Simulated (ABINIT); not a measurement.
## Input and output of a self-consistent single point for MgTl (Pm-3m, 2 atoms in the cell) (ABINIT)

Method: PBEsol, norm-conserving pseudopotentials (PseudoDojo nc-sr-04 PBEsol standard) (plane waves; ABINIT).

Input as run:

```
# MgTl, PseudoDojo nc-sr-04 PBEsol standard
pp_dirpath "./"
pseudos "Mg.upf, Tl.upf"
acell 3*1.0
rprim
         6.8744456962    0.0000000000    0.0000000000
         0.0000000000    6.8744456962    0.0000000000
         0.0000000000    0.0000000000    6.8744456962
natom 2
ntypat 2
znucl 12 81
typat 1 2
xcart
         0.0000000000    0.0000000000    0.0000000000
         1.8189000000    1.8189000000    1.8189000000
      Angstrom
ecut 1143 eV
ixc -116133
occopt 7
tsmear 0.00999582
nband 17
kptopt 1
ngkpt 7 7 7
nshiftk 1
shiftk 0 0 0
nstep 80
tolvrs 1.0e-10
prtwf 0
prtden 0
enunit 2
```

Output, abridged:

```
 Symmetries : space group Pm -3 m (#221); Bravais cP (primitive cubic)

 -outvars: echo values of preprocessed input variables --------
            acell      1.0000000000E+00  1.0000000000E+00  1.0000000000E+00 Bohr
             ecut      4.20044789E+01 Hartree
           enunit           2
              ixc     -116133
         kptrlatt        7    0    0      0    7    0      0    0    7
          kptrlen      4.81211199E+01
            natom           2
            nband          17
            ngfft          45      45      45
             nkpt          20
            nstep          80
             nsym          48
           ntypat           2
           occopt           7
            rprim      6.8744456962E+00  0.0000000000E+00  0.0000000000E+00
                       0.0000000000E+00  6.8744456962E+00  0.0000000000E+00
                       0.0000000000E+00  0.0000000000E+00  6.8744456962E+00
          spgroup         221
           tolvrs      1.00000000E-10
           tsmear      9.99582000E-03 Hartree
            typat      1  2
             xred      0.0000000000E+00  0.0000000000E+00  0.0000000000E+00
                       5.0000000000E-01  5.0000000000E-01  5.0000000000E-01
            znucl       12.00000   81.00000

== DATASET  1 ==================================================================

 Real(R)+Recip(G) space primitive vectors, cartesian coordinates (Bohr,Bohr^-1):
 R(1)=  6.8744457  0.0000000  0.0000000  G(1)=  0.1454663  0.0000000  0.0000000
 R(2)=  0.0000000  6.8744457  0.0000000  G(2)=  0.0000000  0.1454663  0.0000000
 R(3)=  0.0000000  0.0000000  6.8744457  G(3)=  0.0000000  0.0000000  0.1454663
 Unit cell volume ucvol=  3.2487258E+02 bohr^3
 Angles (23,13,12)=  9.00000000E+01  9.00000000E+01  9.00000000E+01 degrees

 getcut: wavevector=  0.0000  0.0000  0.0000  ngfft=  45  45  45
         ecut(hartree)=     42.004   => boxcut(ratio)=   2.19383

12 -116133 1 -1 1510                          pspcod,pspxc,lmax,lloc,mmax
     nproj     2     2     0

12 -116133 2 -1 2008                          pspcod,pspxc,lmax,lloc,mmax
     nproj     2     2     2

   1.06777945E+03                                ecore*ucvol(ha*bohr**3)

_setup2: Arith. and geom. avg. npw (full set) are    4223.257    4223.235

--- !BeginCycle
solver: {iscf: 7, nstep: 80, nline: 4, wfoptalg: 0, }
tolerances: {tolvrs: 1.00E-10, }
...

     iter   Etot(hartree)      deltaE(h)  residm     vres2
 ETOT  1  -119.91695706894    -1.199E+02 2.358E-01 1.328E+01
 ETOT  2  -120.00166063531    -8.470E-02 1.394E-02 3.411E+00
 ETOT  3  -120.00193706012    -2.764E-04 2.337E-03 1.174E-01
 ETOT  4  -120.00195486626    -1.781E-05 7.221E-04 1.011E-02
 ETOT  5  -120.00195552483    -6.586E-07 3.900E-04 4.954E-04
 ETOT  6  -120.00195561627    -9.144E-08 1.105E-04 1.088E-05
 ETOT  7  -120.00195561806    -1.794E-09 1.182E-04 2.349E-08
 ETOT  8  -120.00195561806     1.336E-12 3.061E-05 1.297E-09
 ETOT  9  -120.00195561807    -4.135E-12 3.325E-05 2.978E-12

 At SCF step    9       vres2   =  2.98E-12 < tolvrs=  1.00E-10 =>converged.

 Cartesian components of stress tensor (hartree/bohr^3)
  sigma(1 1)=  3.14242666E-05  sigma(3 2)=  0.00000000E+00
  sigma(2 2)=  3.14242666E-05  sigma(3 1)=  0.00000000E+00
  sigma(3 3)=  3.14242666E-05  sigma(2 1)=  0.00000000E+00

 ----iterations are completed or convergence reached----

 reduced coordinates (array xred) for    2 atoms
       0.000000000000      0.000000000000      0.000000000000
       0.500000000000      0.500000000000      0.500000000000
 cartesian forces (eV/Angstrom) at end:
    1     -0.00000000000000    -0.00000000000000    -0.00000000000000
    2     -0.00000000000000    -0.00000000000000    -0.00000000000000
 frms,max,avg= 0.0000000E+00 0.0000000E+00   0.000E+00  0.000E+00  0.000E+00 e/A
 length scales=  1.000000000000  1.000000000000  1.000000000000 bohr
              =  0.529177208590  0.529177208590  0.529177208590 angstroms
 Fermi (or HOMO) energy (hartree) =   0.20000   Average Vxc (hartree)=  -0.37324
 Eigenvalues (hartree) for nkpt=  20  k points:
 kpt#   1, nband= 17, wtk=  0.00292, kpt=  0.0000  0.0000  0.0000 (reduced coord)
  -2.60627   -1.39157   -1.39157   -1.39157   -0.23102   -0.23102   -0.21825   -0.21825
  -0.21825   -0.15074    0.29081    0.29081    0.29081    0.32616    0.39528    0.39528
   0.70078
      occupation numbers for kpt#   1
   2.00000    2.00000    2.00000    2.00000    2.00000    2.00000    2.00000    2.00000
   2.00000    2.00000    0.00000    0.00000    0.00000    0.00000    0.00000    0.00000
   0.00000
 prteigrs : prtvol=0 or 1, do not print more k-points.

 Fermi (or HOMO) energy (eV) =   5.44231   Average Vxc (eV)= -10.15627
 Eigenvalues (   eV  ) for nkpt=  20  k points:
 kpt#   1, nband= 17, wtk=  0.00292, kpt=  0.0000  0.0000  0.0000 (reduced coord)
 -70.92027  -37.86659  -37.86659  -37.86659   -6.28635   -6.28635   -5.93893   -5.93893
  -5.93893   -4.10185    7.91345    7.91345    7.91345    8.87520   10.75622   10.75622
  19.06933
 prteigrs : prtvol=0 or 1, do not print more k-points.

--- !EnergyTerms
comment             : Components of total free energy in Hartree
kinetic             :  6.50668769834678E+01
hartree             :  3.08269137922930E+01
xc                  : -2.68144911898772E+01
Ewald energy        : -7.06774347439188E+01
psp_core            :  3.28676384578015E+00
local_psp           : -9.31748697632710E+01
non_local_psp       : -2.85146422658974E+01
internal            : -1.20000883341423E+02
'-kT*entropy'       : -1.07227664188642E-03
total_energy        : -1.20001955618065E+02
total_energy_eV     : -3.26541927827386E+03
band_energy         : -1.55139159687479E+01
...

-Cartesian components of stress tensor (GPa)         [Pressure= -9.2453E-01 GPa]
- sigma(1 1)=  9.24533688E-01  sigma(3 2)=  0.00000000E+00
- sigma(2 2)=  9.24533688E-01  sigma(3 1)=  0.00000000E+00
- sigma(3 3)=  9.24533688E-01  sigma(2 1)=  0.00000000E+00

 Calculation completed.
```

The run converged in 9 iterations.

The starting cell comes from a database of computed structures (which also holds hypothetical and non-ambient phases and stackings), without a prior relaxation at this level.

Cost on one core of a shared machine: roughly 60 s.
